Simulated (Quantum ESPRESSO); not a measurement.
# Tl₂SnF₆ (changed cell): field gradients at the nuclei

```
CELL_PARAMETERS angstrom
      6.00642     0.00000     0.00000
     -3.00321     5.20171     0.00000
      0.00000     0.00000     4.80758
ATOMIC_POSITIONS crystal
  Tl 0.66667 0.33333 0.31384
  Tl 0.33333 0.66667 0.68616
  Sn 0.00000 0.00000 0.00000
  F  0.83789 0.16211 0.76660
  F  0.16211 0.83789 0.23340
  F  0.83789 0.67578 0.76660
  F  0.16211 0.32422 0.23340
  F  0.32422 0.16211 0.76660
  F  0.67578 0.83789 0.23340
```
The cell was made here from a computed Materials Project entry: F4 and its equivalents moved by 0.04 Å along (-0.72, 0.42, -0.55), space group kept. The parent is Tl2SnF6 in P-3m1; whether this form has been observed was not checked. Stability against distortions was not tested.

Principal values are ordered |Vxx| ≤ |Vyy| ≤ |Vzz|, η = (Vxx − Vyy)/Vzz, and C_Q = eQVzz/h is given by its size. Cores are frozen. Against all-electron runs on small test molecules, this scheme's |Vzz| missed by −6 to +4 % (−29 % in KF) on F. Sn had no test against all-electron runs. Spin–orbit coupling is left out, a limit on Sn.

### Question
What do the calculations give at each independent site (field gradients by PBE PAW (JTH datasets; density from pw.x of a modified build of Quantum ESPRESSO, gradients reconstructed from it by a script), 22.5 Ha, k-mesh 5×5×5 through Γ)?

### Answer
| site | site symmetry | Vzz (10²¹ V/m²) | η_Q | ∣C_Q∣ (MHz) |
|---|---|---|---|---|
| Tl (atoms 1, 2) | 3m | under 0.2 | – | – |
| Sn (atom 3) | -3m | 2.22 | 0.00 | – |
| F (atoms 4, 5, 6, 7, 8, 9) | m | 12.54 | 0.14 | – |
